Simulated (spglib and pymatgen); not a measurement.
**Sm(GeRh)$_{2}$ in I4/mmm**

Space group I4/mmm (No. 139); a = 4.135 Å, b = 4.135 Å, c = 10.402 Å, α = 90.00°, β = 90.00°, γ = 90.00°

```json
[
 {"atom": "Sm", "site": "2a", "symmetry": "4/mmm", "x": "0.0000", "y": "0.0000", "z": "0.0000"},
 {"atom": "Ge", "site": "4e", "symmetry": "4mm", "x": "0.0000", "y": "0.0000", "z": "0.3765"},
 {"atom": "Rh", "site": "4d", "symmetry": "-4m2", "x": "0.0000", "y": "0.5000", "z": "0.2500"}
]
```

Problem. Describe the stacking of atomic layers parallel to (110) and the surface mesh of an ideal cut.

Solution. Surface mesh 5.847 Å × 5.966 Å, angle 119.3°, area 30.41 Å². The stacking repeats (up to a lateral shift) every 2.924 Å. Layers (atoms within 0.1 Å grouped), per mesh:

```csv
layer,height (Å),atoms,gap to next (Å)
1,0.00,Rh2,1.46
2,1.46,Ge2 Sm,1.46
```

The structure is the DFT-relaxed one (GGA, GGA+U or r2SCAN) of Materials Project entry mp-5161. Worked out with spglib and pymatgen to 0.01 Å.
